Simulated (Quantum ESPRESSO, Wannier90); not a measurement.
**ZnCo$_{3}$C (anti-perovskite), plane waves to Wannier functions**

```xyz
5
Lattice="3.7269 0.0000 0.0000 0.0000 3.7269 0.0000 0.0000 0.0000 3.7269" Properties=species:S:1:pos:R:3 pbc="T T T"
Zn     0.0000     0.0000     0.0000
Co     0.0000     1.8635     1.8635
Co     1.8635     0.0000     1.8635
Co     1.8635     1.8635     0.0000
C      1.8635     1.8635     1.8635
```
Starting moments (μB, in the order of the record's atoms Zn Co Co Co C): 0.0 3.0 3.0 3.0 0.0.

Structure: Materials Project mp-10271, symmetrised, not relaxed again. Not found in the COD (Crystallography Open Database) copy used; not checked further. Level: PBEsol, spinors with spin-orbit coupling, ferromagnetic start along z; pw.x of Quantum ESPRESSO at 77 Ry with PseudoDojo potentials, 4×4×4 k-points, Wannier90. Density: 12×12×12 mesh, cold smearing 0.01 Ry. Only the ferromagnetic state was computed; other magnetic orders were not tried.

A tight-binding model is made by disentanglement and projection with no localisation steps (num_iter = 0), so the 80 orbitals stay atom-like: hydrogen-like Zn: s;p;d; Co: s;p;d; C: s;p, axes along x, y, z; frozen window up to 3.00 eV relative to the Fermi level. It follows pw.x to 6.1 meV rms for states up to 1.0 eV relative to the Fermi level. Matrix elements depend on this choice of orbitals and windows.

The 20 largest hoppings ⟨m,0|H|n,R⟩ between different sites (one of each Hermitian pair; signs follow the real orbitals' lobes; the list may end inside a set of equal values):

| m | n | R | distance of the centres (Å) | t (eV) | Im t (eV) |
|---|---|---|---|---|---|
| C5 pz↑ | Co4 pz↑ | 0 0 0 | 1.86 | 4.324 | 0.000 |
| C5 px↑ | Co2 px↑ | 0 0 0 | 1.86 | 4.324 | 0.000 |
| C5 py↑ | Co3 py↑ | 0 0 0 | 1.86 | 4.324 | 0.000 |
| C5 pz↑ | Co4 pz↑ | 0 0 1 | 1.86 | 4.324 | 0.000 |
| C5 py↑ | Co3 py↑ | 0 1 0 | 1.86 | 4.324 | 0.000 |
| C5 px↑ | Co2 px↑ | 1 0 0 | 1.86 | 4.324 | 0.000 |
| C5 pz↓ | Co4 pz↓ | 0 0 0 | 1.86 | 4.310 | 0.000 |
| C5 pz↓ | Co4 pz↓ | 0 0 1 | 1.86 | 4.310 | 0.000 |
| C5 px↓ | Co2 px↓ | 0 0 0 | 1.86 | 4.310 | 0.000 |
| C5 py↓ | Co3 py↓ | 0 0 0 | 1.86 | 4.310 | 0.000 |
| C5 py↓ | Co3 py↓ | 0 1 0 | 1.86 | 4.310 | 0.000 |
| C5 px↓ | Co2 px↓ | 1 0 0 | 1.86 | 4.310 | 0.000 |
| C5 s↓ | Co4 pz↓ | 0 0 0 | 1.86 | -3.859 | 0.000 |
| C5 s↓ | Co4 pz↓ | 0 0 1 | 1.86 | 3.859 | 0.000 |
| C5 s↓ | Co2 px↓ | 0 0 0 | 1.86 | -3.859 | 0.000 |
| C5 s↓ | Co3 py↓ | 0 0 0 | 1.86 | -3.859 | 0.000 |
| C5 s↓ | Co3 py↓ | 0 1 0 | 1.86 | 3.859 | 0.000 |
| C5 s↓ | Co2 px↓ | 1 0 0 | 1.86 | 3.859 | 0.000 |
| C5 s↑ | Co2 px↑ | 0 0 0 | 1.86 | -3.859 | 0.000 |
| C5 s↑ | Co3 py↑ | 0 0 0 | 1.86 | -3.859 | 0.000 |
